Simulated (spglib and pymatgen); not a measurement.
# Gd(SiPt)₂ in P4/nmm

Space group P4/nmm, origin choice 1 (No. 129); a = b = 4.194 Å, c = 9.850 Å, α = β = γ = 90.00°

```tsv
atom	site	symmetry	x	y	z
Gd	2c	4mm	0.0000	0.5000	0.2545
Si	2c	4mm	0.5000	0.0000	0.1333
Si	2b	-4m2	0.5000	0.5000	0.5000
Pt	2c	4mm	0.5000	0.0000	0.3764
Pt	2a	-4m2	0.0000	0.0000	0.0000
```

In the conventional cell, repeated periodically, the Si atom at (0.5000, 0.5000, 0.5000) of the first cell is replaced by Sc; no atom relaxes.

Task: Which space group has the crystal after this change?

Result: Tetragonal, point group -42m (order 8, from 16), Pearson symbol tP10. (No energy is implied.) Sites in one of the equivalent settings:

Space group P-4m2 (No. 115); a = 4.1939 Å, b = 4.1939 Å, c = 9.8501 Å, α = 90.00°, β = 90.00°, γ = 90.00°

| atom | site | symmetry | x | y | z |
|---|---|---|---|---|---|
| Gd | 2g | 2mm. | 0.0000 | 0.5000 | 0.2545 |
| Si | 2g | 2mm. | 0.5000 | 0.0000 | 0.1333 |
| Si | 1d | -4m2 | 0.0000 | 0.0000 | 0.5000 |
| Sc | 1c | -4m2 | 0.5000 | 0.5000 | 0.5000 |
| Pt | 2g | 2mm. | 0.5000 | 0.0000 | 0.3764 |
| Pt | 1b | -4m2 | 0.5000 | 0.5000 | 0.0000 |
| Pt | 1a | -4m2 | 0.0000 | 0.0000 | 0.0000 |

Structure: Materials Project mp-637220, relaxed with DFT. (spglib and pymatgen; tolerance 0.01 Å.)
